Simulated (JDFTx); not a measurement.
YRh(110) slab cut from bulk YRh (space group Pm-3m, indices of the conventional cell, lattice of the Materials Project entry mp-191, not re-optimised): 8 atoms in 4 planes, a 1x1 cell of 16.52 Å² (|a| = 3.418, |b| = 4.834 Å), 7.2 Å between the outermost planes, Rh/Y outermost, slab composition Y4Rh4, cell height 23.3 Å, 6×4×1 k mesh, Fermi smearing 0.01 Ha, no spin polarisation. Whether this polymorph is the ambient one wasn't checked.

Computed with JDFTx (a modified build): PBE, GBRV ultrasoft potentials, plane waves to 20/100 Ha. Vacuum. The outer atoms relax from bulk positions, keeping the cell's symmetry; the lattice is not PBE's own optimum in this code, and that strain can shift the moves by a few hundredths of an ångström. Input:

```
lattice \
  6.4588004351 0.0000000000 0.0000000000 \
  0.0000000000 9.1341231641 0.0000000000 \
  0.0000000000 0.0000000000 44.0306187038
coords-type Lattice
ion Rh 0.0000000000 0.5000000000 -0.1555870120 1
ion Rh 0.0000000000 0.0000000000 -0.0518623370 0
ion Rh 0.0000000000 0.5000000000 0.0518623370 0
ion Rh 0.0000000000 0.0000000000 0.1555870120 1
ion Y 0.5000000000 0.0000000000 -0.1555870120 1
ion Y 0.5000000000 0.5000000000 -0.0518623370 0
ion Y 0.5000000000 0.0000000000 0.0518623370 0
ion Y 0.5000000000 0.5000000000 0.1555870120 1
ion-species pseudo/rh_pbe_v1.4.upf
ion-species pseudo/y_pbe_v1.4.upf
elec-cutoff 20 100
elec-ex-corr gga-PBE
coulomb-interaction Slab 001
coulomb-truncation-embed 0 0 0
kpoint-folding 6 4 1
elec-smearing Fermi 0.01
lcao-params 10
elec-n-bands 68
electronic-scf nIterations 100 energyDiffThreshold 1e-07
ionic-minimize nIterations 10 energyDiffThreshold 1e-5 knormThreshold 4e-4
dump-name vac.$VAR
dump End State Ecomponents EigStats BandEigs Forces ElecDensity IonicPositions Fillings Kpoints Dtot
```

Problem. How far do the free atoms of the upper face move along the normal, and how much energy is released?

Solution. Y (atom 8) 0.05 Å, Rh (atom 4) -0.18 Å (positive: outward). The free energy falls by 0.170 eV per cell, 83 mJ/m².
